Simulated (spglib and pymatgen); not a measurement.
## HPbBrO: one structure

```cif
data_H4Br4O4Pb4
_chemical_formula_sum 'H4 Pb4 Br4 O4'
_space_group_name_H-M_alt 'Pnma'
_space_group_IT_number 62
_space_group_name_Hall '-P 2ac 2n'
_cell_length_a 7.50472
_cell_length_b 4.14855
_cell_length_c 10.17900
_cell_angle_alpha 90.000
_cell_angle_beta 90.000
_cell_angle_gamma 90.000
loop_
_atom_site_label
_atom_site_type_symbol
_atom_site_symmetry_multiplicity
_atom_site_Wyckoff_symbol
_atom_site_fract_x
_atom_site_fract_y
_atom_site_fract_z
_atom_site_occupancy
H1 H 4 c 0.20193 0.75000 0.11419 1
Pb1 Pb 4 c 0.19560 0.25000 0.91581 1
Br1 Br 4 c 0.44563 0.25000 0.17985 1
O1 O 4 c 0.12235 0.75000 0.03835 1
```

Question: Compute the powder pattern for Cu Kα radiation (λ = 1.54184 Å).

Answer: Simulated powder pattern, Cu Kα, λ = 1.54184 Å (kinematic, ideal powder, no thermal factors, no anomalous dispersion; the 30 strongest lines at most, above 1 %, up to 2θ = 90°):

```json
[
 {"2θ (°)": "14.66", "d (Å)": "6.040", "I/Imax (%)": "10", "hkl": "(101)"},
 {"2θ (°)": "17.42", "d (Å)": "5.090", "I/Imax (%)": "9.4", "hkl": "(002)"},
 {"2θ (°)": "21.09", "d (Å)": "4.212", "I/Imax (%)": "58", "hkl": "(102)"},
 {"2θ (°)": "23.71", "d (Å)": "3.752", "I/Imax (%)": "10", "hkl": "(200)"},
 {"2θ (°)": "25.30", "d (Å)": "3.521", "I/Imax (%)": "23", "hkl": "(201)"},
 {"2θ (°)": "26.06", "d (Å)": "3.420", "I/Imax (%)": "100", "hkl": "(111)"},
 {"2θ (°)": "28.88", "d (Å)": "3.092", "I/Imax (%)": "10", "hkl": "(103)"},
 {"2θ (°)": "29.58", "d (Å)": "3.020", "I/Imax (%)": "19", "hkl": "(202)"},
 {"2θ (°)": "30.24", "d (Å)": "2.956", "I/Imax (%)": "41", "hkl": "(112)"},
 {"2θ (°)": "33.38", "d (Å)": "2.684", "I/Imax (%)": "38", "hkl": "(211)"},
 {"2θ (°)": "34.14", "d (Å)": "2.626", "I/Imax (%)": "53", "hkl": "(013)"},
 {"2θ (°)": "35.68", "d (Å)": "2.517", "I/Imax (%)": "9.1", "hkl": "(203)"},
 {"2θ (°)": "36.81", "d (Å)": "2.442", "I/Imax (%)": "10", "hkl": "(212)"},
 {"2θ (°)": "37.00", "d (Å)": "2.429", "I/Imax (%)": "25", "hkl": "(301)"},
 {"2θ (°)": "37.31", "d (Å)": "2.410", "I/Imax (%)": "24", "hkl": "(104)"},
 {"2θ (°)": "40.17", "d (Å)": "2.245", "I/Imax (%)": "14", "hkl": "(302)"},
 {"2θ (°)": "41.99", "d (Å)": "2.152", "I/Imax (%)": "22", "hkl": "(213)"},
 {"2θ (°)": "43.64", "d (Å)": "2.074", "I/Imax (%)": "22", "hkl": "(020)"},
 {"2θ (°)": "45.96", "d (Å)": "1.974", "I/Imax (%)": "13", "hkl": "(312)"},
 {"2θ (°)": "48.95", "d (Å)": "1.861", "I/Imax (%)": "14", "hkl": "(122)"},
 {"2θ (°)": "51.46", "d (Å)": "1.776", "I/Imax (%)": "14", "hkl": "(115)"},
 {"2θ (°)": "53.61", "d (Å)": "1.709", "I/Imax (%)": "21", "hkl": "(410)"},
 {"2θ (°)": "56.01", "d (Å)": "1.642", "I/Imax (%)": "11", "hkl": "(403)"},
 {"2θ (°)": "56.12", "d (Å)": "1.639", "I/Imax (%)": "18", "hkl": "(314)"},
 {"2θ (°)": "58.51", "d (Å)": "1.577", "I/Imax (%)": "13", "hkl": "(321)"},
 {"2θ (°)": "58.73", "d (Å)": "1.572", "I/Imax (%)": "14", "hkl": "(124)"},
 {"2θ (°)": "59.83", "d (Å)": "1.546", "I/Imax (%)": "8.7", "hkl": "(206)"},
 {"2θ (°)": "64.31", "d (Å)": "1.449", "I/Imax (%)": "9.5", "hkl": "(216)"},
 {"2θ (°)": "73.57", "d (Å)": "1.287", "I/Imax (%)": "10", "hkl": "(423)"},
 {"2θ (°)": "76.92", "d (Å)": "1.240", "I/Imax (%)": "8.6", "hkl": "(226)"}
]
```

The structure is the DFT-relaxed one (GGA, GGA+U or r2SCAN) of Materials Project entry mp-643727. By spglib and pymatgen, symprec 0.01 Å.
